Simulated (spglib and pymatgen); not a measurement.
**OsO$_{4}$ in C2/c**

Space group C2/c (No. 15); a = 9.3219 Å, b = 4.4359 Å, c = 8.4661 Å, α = γ = 90.00°, β = 116.43°

```json
[
 {"atom": "Os", "site": "4e", "symmetry": "2", "x": "0.0000", "y": "0.2533", "z": "0.2500"},
 {"atom": "O", "site": "8f", "symmetry": "1", "x": "0.1192", "y": "0.0300", "z": "0.1927"},
 {"atom": "O", "site": "8f", "symmetry": "1", "x": "0.3828", "y": "0.0232", "z": "0.5748"}
]
```

Task: Decompose the zone-centre vibrations into irreducible representations and say which are IR or Raman active.

Result: Point group 2/m, 10 atoms in the primitive cell, 30 modes. Γ = 7Ag + 8Bg + 7Au + 8Bu. Acoustic: Au + 2Bu. IR active: 6Au + 6Bu. Raman active: 7Ag + 8Bg. Silent: none. (Labels as in phonopy's character tables, standard setting.)

Task: Which tensor components does the point group allow?

Result: 
| Item | Value |
|---|---|
| Point group | 2/m |
| Centre of inversion | yes |
| Chiral (Sohncke) group | no |
| Spontaneous polarisation | forbidden |
| Dielectric tensor | 4 independent; non-zero ε11, ε22, ε33, ε13 |
| Piezoelectric tensor | all zero |
| Elastic tensor | 13 independent; non-zero C11, C12, C13, C15, C22, C23, C25, C33, C35, C44, C46, C55, C66 |

(Cartesian frame: b along y, a along x; Voigt indices.)

Coordinates from mp-540783 of the Materials Project (computed, not measured). Analysis: spglib and pymatgen, 0.01 Å.
